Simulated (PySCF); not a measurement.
Gas-phase reaction: Ga(CH₃)₂NH₂ ⇌ GaH₃.NH₃ + C₂H₂ (acetylene)

Energies from PySCF, thermal terms from the rigid-rotor harmonic-oscillator model, ideal gas at 1 bar. † marks an energy on the PBE0/def2-TZVP geometry and frequencies; other levels use their own. MP2 freezes the core. 6-31G* has spherical d functions here. All species are closed-shell singlets. B3LYP is the form with VWN-RPA correlation. Ga: all electrons, no relativistic terms. Adducts (GaH₃.NH₃) have no counterpoise correction, and HF, PBE, BLYP, B3LYP and PBE0 lack dispersion. Ga(CH₃)₂NH₂, GaH₃.NH₃: computed as isolated molecules; such fragments, hydroxides, amides, oligomers or adducts are transient or little studied in the gas. MP2 isn't extrapolated to the basis-set limit.

ωB97X-V/def2-TZVP† gives ΔH°(298 K) = 309 kJ.

Q: What do B3LYP/6-31G*, LDA/def2-TZVP†, MP2/def2-TZVPP† give?

A: B3LYP/6-31G*: 293 kJ; LDA/def2-TZVP†: 343 kJ; MP2/def2-TZVPP†: 307 kJ. For scale, ΔH°(298 K) is 309 kJ at this level, 296 kJ at ωB97M-V/def2-TZVP†, and runs from 257 to 343 kJ over the 18 levels computed.
